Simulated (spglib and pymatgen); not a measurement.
Ti2Ni(PO5)2 structure problem

Input:

```xyz
30
Lattice="7.4167 0.0000 0.0000 0.0000 7.4298 0.0000 -3.6925 0.0000 6.4570" Properties=species:S:1:pos:R:3 pbc="T T T"
Ti    -0.8681     1.6450     4.5489
Ti     4.5923     5.7848     1.9080
Ti     2.7460     5.3598     5.1365
Ti     0.9782     2.0699     1.3204
Ni     3.7083     3.7149     0.0000
Ni     1.8621     0.0000     3.2285
P      3.6921     2.8107     3.1955
P      0.0321     4.6191     3.2614
P      1.8784     6.5256     0.0329
P      1.8458     0.9042     6.4240
O      0.1488     1.1524     3.2169
O      3.5754     6.2774     3.2401
O      5.4216     4.8672     0.0116
O     -1.6974     2.5625     6.4453
O      4.1372     3.7513     2.0372
O     -0.4130     3.6785     4.4198
O      1.4332     0.0364     1.1913
O      2.2910     7.3934     5.2657
O      2.6031     1.8567     2.6577
O      1.1211     5.5731     3.7993
O      2.9673     5.5716     0.5708
O      0.7569     1.8582     5.8862
O      3.1487     3.6562     4.3675
O      0.5755     3.7736     2.0895
O     -1.2708     7.3711     5.3180
O      4.9950     0.0587     1.1390
O      4.8688     1.9615     3.6902
O     -1.1446     5.4683     2.7668
O     -2.9909     5.6763     5.9953
O      6.7151     1.7534     0.4617
```

### Question
Find the space group, the conventional cell and the occupied Wyckoff positions.

### Answer
Monoclinic, point group 2/m, Pearson symbol mP30; the primitive cell holds 30 atoms. Sites, in one of the equivalent choices of origin:

Space group P2₁/c (No. 14); a = 7.4167 Å, b = 7.4298 Å, c = 7.4382 Å, α = 90.00°, β = 119.76°, γ = 90.00°

```json
[
 {"atom": "Ti", "site": "4e", "symmetry": "1", "x": "0.2337", "y": "0.2786", "z": "0.2045"},
 {"atom": "Ni", "site": "2d", "symmetry": "-1", "x": "0.5000", "y": "0.0000", "z": "0.5000"},
 {"atom": "P", "site": "4e", "symmetry": "1", "x": "0.2558", "y": "0.8783", "z": "0.0051"},
 {"atom": "O", "site": "4e", "symmetry": "1", "x": "0.2681", "y": "0.1551", "z": "0.4982"},
 {"atom": "O", "site": "4e", "symmetry": "1", "x": "0.2851", "y": "0.0049", "z": "0.1845"},
 {"atom": "O", "site": "4e", "symmetry": "1", "x": "0.5559", "y": "0.2499", "z": "0.4116"},
 {"atom": "O", "site": "4e", "symmetry": "1", "x": "0.7613", "y": "0.0079", "z": "0.1764"},
 {"atom": "O", "site": "4e", "symmetry": "1", "x": "0.0590", "y": "0.7360", "z": "0.4285"}
]
```

The structure is the DFT-relaxed one (GGA, GGA+U or r2SCAN) of Materials Project entry mp-18281. Worked out with spglib and pymatgen to 0.01 Å.
